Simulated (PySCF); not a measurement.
Gas-phase reaction: GeHF3 + 4 HCl + 4 GeH2 → 3 GeH3F + 2 GeH2Cl2

Energies from PySCF, thermal terms from the rigid-rotor harmonic-oscillator model, ideal gas at 1 bar. † marks an energy on the PBE0/def2-TZVP geometry and frequencies. CCSD(T) freezes the core. All species are closed-shell singlets. B3LYP is the form with VWN-RPA correlation. Ge: all electrons, no relativistic terms. GeHF3, GeH2: computed as isolated molecules; such fragments, hydroxides, amides, oligomers or adducts are transient or little studied in the gas. CCSD(T) isn't extrapolated to the basis-set limit.

LDA/def2-TZVP† gives ΔH°(298 K) = -996 kJ.

Question: What do M06-2X/def2-TZVP†, CCSD(T)/def2-TZVPP†, B3LYP/def2-TZVP† give?

Answer: M06-2X/def2-TZVP†: -914 kJ; CCSD(T)/def2-TZVPP†: -886 kJ; B3LYP/def2-TZVP†: -811 kJ. For scale, ΔH°(298 K) is -996 kJ at this level, -868 kJ at ωB97M-V/def2-TZVP†, and runs from -996 to -740 kJ over the 20 levels computed.
